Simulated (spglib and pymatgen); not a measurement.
Space group P-62m (No. 189); a = b = 7.259 Å, c = 3.746 Å, α = β = 90.00°, γ = 120.00°

```json
[
 {"atom": "Zr", "site": "3g", "symmetry": "m2m", "x": "0.3956", "y": "0.3956", "z": "0.5000"},
 {"atom": "Sn", "site": "3f", "symmetry": "m2m", "x": "0.0000", "y": "0.2663", "z": "0.0000"},
 {"atom": "Ir", "site": "2c", "symmetry": "-6..", "x": "0.3333", "y": "0.6667", "z": "0.0000"},
 {"atom": "Ir", "site": "1b", "symmetry": "-62m", "x": "0.0000", "y": "0.0000", "z": "0.5000"}
]
```

List all atoms of the conventional cell.

9 atoms, in fractional coordinates:

```
atom       x       y       z
----  ------  ------  ------
Zr    0.0000  0.6044  0.5000
Zr    0.3956  0.3956  0.5000
Zr    0.6044  0.0000  0.5000
Sn    0.0000  0.2663  0.0000
Sn    0.2663  0.0000  0.0000
Sn    0.7337  0.7337  0.0000
Ir    0.3333  0.6667  0.0000
Ir    0.6667  0.3333  0.0000
Ir    0.0000  0.0000  0.5000
```

Structure: Materials Project mp-20935, relaxed with DFT. (spglib and pymatgen; tolerance 0.01 Å.)
